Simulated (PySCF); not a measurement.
Sn(Br)3(Et), SMILES C[CH2][Sn]([Br])([Br])[Br], CAM-B3LYP/def2-SVP optimised geometry.

```
11

C     -1.16    -2.17    -1.71
C     -1.63    -0.73    -1.68
Sn    -0.86     0.36     0.00
Br     1.62     0.36     0.00
Br    -1.62     2.73     0.00
Br    -1.60    -0.67     2.14
H     -0.06    -2.25    -1.77
H     -1.49    -2.73    -0.82
H     -1.56    -2.69    -2.60
H     -2.72    -0.64    -1.62
H     -1.30    -0.16    -2.57
```

Density from PySCF 2.14.0 with CAM-B3LYP/def2-TZVP, def2 effective core potentials past Kr at that geometry. The core electrons that the potentials of Sn replace are not part of the density.

Minimum of the electron density along straight lines between bonded atoms, close to the bond critical point (lines longer than 1.1 times the sum of covalent radii, or with two minima, are not listed):

```json
[
 {"bond": "C1–C2", "length / Å": "1.523", "ρ at the minimum / e bohr⁻³": "0.245", "∇²ρ there / e bohr⁻⁵": "-0.61", "position (fraction from the first atom)": "0.49"},
 {"bond": "C2–Sn3", "length / Å": "2.147", "ρ at the minimum / e bohr⁻³": "0.108", "∇²ρ there / e bohr⁻⁵": "0.07", "position (fraction from the first atom)": "0.48"},
 {"bond": "Sn3–Br4", "length / Å": "2.487", "ρ at the minimum / e bohr⁻³": "0.078", "∇²ρ there / e bohr⁻⁵": "0.10", "position (fraction from the first atom)": "0.47"},
 {"bond": "Sn3–Br5", "length / Å": "2.484", "ρ at the minimum / e bohr⁻³": "0.078", "∇²ρ there / e bohr⁻⁵": "0.10", "position (fraction from the first atom)": "0.47"},
 {"bond": "Sn3–Br6", "length / Å": "2.487", "ρ at the minimum / e bohr⁻³": "0.078", "∇²ρ there / e bohr⁻⁵": "0.10", "position (fraction from the first atom)": "0.47"},
 {"bond": "C1–H7", "length / Å": "1.100", "ρ at the minimum / e bohr⁻³": "0.275", "∇²ρ there / e bohr⁻⁵": "-0.94", "position (fraction from the first atom)": "0.64"},
 {"bond": "C1–H8", "length / Å": "1.100", "ρ at the minimum / e bohr⁻³": "0.275", "∇²ρ there / e bohr⁻⁵": "-0.94", "position (fraction from the first atom)": "0.64"},
 {"bond": "C1–H9", "length / Å": "1.101", "ρ at the minimum / e bohr⁻³": "0.273", "∇²ρ there / e bohr⁻⁵": "-0.92", "position (fraction from the first atom)": "0.64"},
 {"bond": "C2–H10", "length / Å": "1.100", "ρ at the minimum / e bohr⁻³": "0.274", "∇²ρ there / e bohr⁻⁵": "-0.93", "position (fraction from the first atom)": "0.65"},
 {"bond": "C2–H11", "length / Å": "1.100", "ρ at the minimum / e bohr⁻³": "0.274", "∇²ρ there / e bohr⁻⁵": "-0.93", "position (fraction from the first atom)": "0.65"}
]
```
